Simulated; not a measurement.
System: CaHBr (layers cut from the bulk crystal).

The cell holds 6 atoms: 2 Br, 2 Ca and 2 H. Cell: a = 3.730 Å, b = 3.730 Å, c = 33.700 Å, α = 90.0°, β = 90.0°, γ = 90.0°. It derives from CaHBr. Vacuum lies along c.

```xyz
6
Lattice="3.7302 0.0000 0.0000 0.0000 3.7302 0.0000 0.0000 0.0000 33.7000" Properties=species:S:1:pos:R:3
Br    0.0000    1.8651   14.2278
Ca    1.8651    0.0000   15.5728
H     1.8651    1.8651   16.8500
H     0.0000    0.0000   16.8500
Ca    0.0000    1.8651   18.1272
Br    1.8651    0.0000   19.4722
```

The structure was relaxed with PBEsol-D3(BJ). In the band run's own cell and settings the largest force is 0.06 eV/Å. The runs that relaxed it are not among those shown. PAW set soft_2, made with PBE.

Gaps computed with an electronic-structure code without a self-energy: PBEsol 4.06 eV, r2SCAN 4.74 eV, HSE06 5.45 eV and PBE0 6.19 eV.

**Question.** What gap should G0W0 on PBEsol give (4×4×1 mesh, 557 empty bands, screening to 65 eV, default PAW files)?

About 6.98 eV: on its mesh the run moves the gap from 4.08 eV by +2.91 eV, and the mesh misses the edges by 0.01 eV. Among the scalar-relativistic levels given, PBE0 is nearest (−0.79 eV). Bands and cutoff are finite, so the gap is not at the basis limit. The miss can reach some tenths of an eV and take either sign; the mesh is an error of its own. The mesh in the plane is coarse for a sheet; gap and any exciton binding can still move on denser ones. The many-body steps are scalar-relativistic: spin-orbit coupling is not in them.

Wall times in the study that this comes from, which may hold more runs than are used here (CaHBr, 6 atoms), all on 8 threads of Arm Neoverse V2, shared host:

| run | level | k-mesh | cutoff | empty bands | screening cutoff | frequencies | wall time |
| --- | --- | --- | --- | --- | --- | --- | --- |
| SCF and bands | PBEsol | 6×6×1 | 420 eV | – | – | – | 2.8 s |
| G0W0 | PBEsol | 4×4×1 | 420 eV | 557 | 65 eV | contour deformation | 70 s |
| SCF and bands | HSE06 | 4×4×1 | 420 eV | – | – | – | 35 s |
| SCF and bands | r2SCAN | 6×6×1 | 500 eV | – | – | – | 4.3 s |
| SCF and bands | PBE0 | 4×4×1 | 420 eV | – | – | – | 36 s |

[Paths, hosts, dates, memory and timing lines, banners, echoed tables and standing remarks are left out of the program output.]

[Logs are printed without paths, hosts, clocks, repeated set-up lines and the standing remarks that a program may print on its own settings, such as how far it seeks lower states.]

[Runs of the session that timed out or met a known fault of the program may be left out.]

[Cells called generated may have been cut or substituted from an entry of the Crystallography Open Database or the Materials Project.]

[Hosts, paths, dates, database ids (printed as entryN), source tags and the programs' standing remarks are cut or masked in the printed files.]
